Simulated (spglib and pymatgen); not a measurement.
# K3GdF6 in P2₁/c

```cif
data_F12Gd2K6
_chemical_formula_sum 'K6 Gd2 F12'
_space_group_name_H-M_alt 'P21/c'
_space_group_IT_number 14
_space_group_name_Hall '-P 2ybc'
_cell_length_a 6.32103
_cell_length_b 6.61069
_cell_length_c 10.83351
_cell_angle_alpha 90.000
_cell_angle_beta 124.002
_cell_angle_gamma 90.000
loop_
_atom_site_label
_atom_site_type_symbol
_atom_site_symmetry_multiplicity
_atom_site_Wyckoff_symbol
_atom_site_fract_x
_atom_site_fract_y
_atom_site_fract_z
_atom_site_occupancy
K1 K 4 e 0.27830 0.44291 0.25765 1
K2 K 2 d 0.50000 0.00000 0.50000 1
Gd1 Gd 2 a 0.00000 0.00000 0.00000 1
F1 F 4 e 0.10338 0.06736 0.22833 1
F2 F 4 e 0.25288 0.72879 0.07928 1
F3 F 4 e 0.33648 0.17907 0.05195 1
```

**Question.** Decompose the zone-centre vibrations into irreducible representations and say which are IR or Raman active.

**Answer.** Point group 2/m, 20 atoms in the primitive cell, 60 modes. Γ = 12Ag + 12Bg + 18Au + 18Bu. Acoustic: Au + 2Bu. IR active: 17Au + 16Bu. Raman active: 12Ag + 12Bg. Silent: none. (Labels as in phonopy's character tables, standard setting.)

**Question.** State what symmetry allows for the dielectric, piezoelectric and elastic tensors.

**Answer.** 
* **Point group**: 2/m
* **Centre of inversion**: yes
* **Chiral (Sohncke) group**: no
* **Spontaneous polarisation**: forbidden
* **Dielectric tensor**: 4 independent; non-zero ε11, ε22, ε33, ε13
* **Piezoelectric tensor**: all zero
* **Elastic tensor**: 13 independent; non-zero C11, C12, C13, C15, C22, C23, C25, C33, C35, C44, C46, C55, C66

(Cartesian frame: b along y, a along x; Voigt indices.)

Coordinates from mp-13229 of the Materials Project (computed, not measured). By spglib and pymatgen, symprec 0.01 Å.
